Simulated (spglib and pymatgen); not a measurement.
Simulated powder pattern, Cu Kα, λ = 1.54184 Å (kinematic, ideal powder, no thermal factors, no anomalous dispersion; the 14 strongest lines at most, above 1 %, up to 2θ = 90°):

| 2θ (°) | I/Imax (%) |
|---|---|
| 19.81 | 35 |
| 28.15 | 100 |
| 34.66 | 32 |
| 40.24 | 33 |
| 45.23 | 21 |
| 49.83 | 41 |
| 58.21 | 20 |
| 62.12 | 12 |
| 65.89 | 20 |
| 69.55 | 11 |
| 73.13 | 6.5 |
| 76.64 | 4.8 |
| 80.10 | 23 |
| 86.93 | 3.1 |

Question: To which candidate does the pattern belong?
A. KRb2TlF6, Fm-3m (No. 225), a = b = c = 9.2807 Å, α = β = γ = 90.00°
B. KTl2CrF6, Fm-3m (No. 225), a = b = c = 8.9656 Å, α = β = γ = 90.00°
C. Cs2KCrF6, Fm-3m (No. 225), a = b = c = 9.1828 Å, α = β = γ = 90.00°
D. KRb2CrF6, Fm-3m (No. 225), a = b = c = 8.7700 Å, α = β = γ = 90.00°

Answer: B, KTl2CrF6, Fm-3m (No. 225), a = b = c = 8.9656 Å, α = β = γ = 90.00°

Other candidates: KRb2TlF6, DFT-relaxed, Materials Project mp-1113872; Cs2KCrF6, DFT-relaxed, Materials Project mp-560956; KRb2CrF6, DFT-relaxed, Materials Project mp-556264.

Coordinates from mp-1205672 of the Materials Project (computed, not measured). Worked out with spglib and pymatgen to 0.01 Å.
